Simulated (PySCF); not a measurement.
Gas-phase reaction: 2 CH3SiH3 + Si(CH3)4 = 3 ethylsilane

Energies from PySCF (xtb for GFN2), thermal terms from the rigid-rotor harmonic-oscillator model, ideal gas at 1 bar. † marks an energy on the PBE0/def2-TZVP geometry and frequencies; other levels use their own. MP2 freezes the core. All species are closed-shell singlets. MP2 isn't extrapolated to the basis-set limit; its ΔH°(298 K) is 128.4 kJ in def2-SVP and 164.6 kJ in def2-TZVPP. The harmonic model lacks anharmonicity and excited electronic states, which grow with temperature; levels with a mode under 35 cm⁻¹ are left out. Internal rotation in CH3SiH3, Si(CH3)4, ethylsilane is treated as a harmonic vibration of one conformer, which makes the entropy rough.

ΔH° and ΔS° at 298 K: GFN2-xTB -52 kJ, 9 J/K; M06-2X/def2-TZVP† 161 kJ, 27 J/K; MP2/def2-SVP† 128 kJ, 27 J/K; MP2/def2-TZVPP† 165 kJ, 27 J/K.

Question: With the heat capacities included, give log10 K (1 bar) at 500, 600, 1000, 1400, 2000 K from GFN2-xTB, M06-2X/def2-TZVP†, MP2/def2-SVP†, MP2/def2-TZVPP†.

Answer: 
| T (K) | GFN2-xTB | M06-2X/def2-TZVP† | MP2/def2-SVP† | MP2/def2-TZVPP† |
|---|---|---|---|---|
| 500 | 5.8 | -15.5 | -12.1 | -15.9 |
| 600 | 4.9 | -12.8 | -10.0 | -13.1 |
| 1000 | 2.9 | -7.4 | -5.7 | -7.6 |
| 1400 | 2.1 | -5.1 | -3.9 | -5.2 |
| 2000 | 1.5 | -3.4 | -2.5 | -3.5 |
